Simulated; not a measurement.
C2H6Si, SMILES `C[C][SiH3]` (excited singlet) (charge 0, multiplicity 1). This singlet is an excited state, 0.64 eV above the relaxed triplet at the level frozen-core CCSD(T)/cc-pVTZ // B3LYP-D3(BJ)/def2-TZVP.

Cartesian coordinates (Å):
```xyz
9

C     -1.4529    -0.0759    -0.1666
C     -0.1893    -0.6378    -0.5804
Si     1.4073     0.0739     0.0738
H     -1.5148     0.9375     0.2569
H     -1.5379    -0.7747     0.7069
H     -2.3173    -0.3057    -0.7962
H      1.3535     1.0975     1.1614
H      1.9516     0.7139    -1.1539
H      2.2998    -1.0287     0.4981
```
Charge 0, multiplicity 1.

The restricted HF start is unstable towards unrestricted orbitals.

Task: Give the natural occupations of the active orbitals, the CASSCF energy and the corrected energy for the program with frozen-core fic-MRCISD+Q@CASSCF(6e,6o)/cc-pVTZ // B3LYP-D3(BJ)/def2-TZVP.

Result: 
```yaml
natural_occupations: 1.99, 1.98, 1.98, 0.02, 0.02, 0.02
CASSCF energy: -368.1176 Ha
corrected_energy: -368.5584 Ha
weight_of_the_reference: 0.876
```
